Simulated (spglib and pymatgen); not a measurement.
Given:

```
CELL_PARAMETERS angstrom
      0.00000     3.96129     3.96129
      3.96129     0.00000     3.96129
      3.96129     3.96129     0.00000
ATOMIC_POSITIONS crystal
  Sr 0.25000 0.25000 0.25000
  Sr 0.75000 0.75000 0.75000
  Cr 0.00000 0.00000 0.00000
  Os 0.50000 0.50000 0.50000
  O  0.74873 0.25127 0.25127
  O  0.25127 0.74873 0.74873
  O  0.25127 0.74873 0.25127
  O  0.74873 0.25127 0.74873
  O  0.25127 0.25127 0.74873
  O  0.74873 0.74873 0.25127
```

Question: Reduce this cell to its standard setting and name the space group.

Answer: Cubic, point group m-3m, Pearson symbol cF40; the primitive cell holds 10 atoms. Sites, in one of the equivalent choices of origin:

Space group Fm-3m (No. 225); a = 7.923 Å, b = 7.923 Å, c = 7.923 Å, α = 90.00°, β = 90.00°, γ = 90.00°

```
atom  site  symmetry       x       y       z
----  ----  --------  ------  ------  ------
Sr      8c      -43m  0.2500  0.2500  0.2500
Cr      4a      m-3m  0.0000  0.0000  0.0000
Os      4b      m-3m  0.5000  0.5000  0.5000
O      24e      4m.m  0.0000  0.0000  0.2513
```

The structure is the DFT-relaxed one (GGA, GGA+U or r2SCAN) of Materials Project entry mp-1205582. Worked out with spglib and pymatgen to 0.01 Å.
